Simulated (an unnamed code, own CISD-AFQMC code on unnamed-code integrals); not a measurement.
HB, SMILES `[BH]` (lower singlet) (charge 0, multiplicity 1). This singlet lies 1.33 eV below the relaxed triplet at the level composite: frozen-core CCSD(T) with HF/cc-pV5Z and the correlation energy extrapolated as X^-3 from cc-pVQZ and cc-pV5Z, plus full CI minus CCSD(T) in cc-pVDZ // B3LYP-D3(BJ)/def2-TZVP (unnamed code).

Z-matrix (Å, degrees):
```
B
H 1 1.2331
```
Charge 0, multiplicity 1.

Frozen-core correlation energies in cc-pVTZ at a geometry from B3LYP-D3(BJ)/def2-TZVP, on an HF energy of -25.12993 Ha (<S^2> = 0.00, restricted and unstable towards unrestricted orbitals). Wave-function levels are from the unnamed code, the walk from an own CISD-AFQMC code on the unnamed code integrals (time step 0.005/Ha, trial state from CCSD amplitudes, largest double 0.11).

| level | correlation energy (mHa) |
|---|---|
| MP2 | -73.5 |
| CCSD | -98.7 |
| CCSD(T) | -100.7 |
| full CI | -101.2 |

Q: What correlation energy does phaseless AFQMC give, and where does it lie among these levels?

A: -101.0 ± 0.1 mHa (one standard error). AFQMC minus each level: MP2 -27.4 mHa, CCSD -2.3 mHa, CCSD(T) -0.3 mHa, full CI +0.2 mHa.
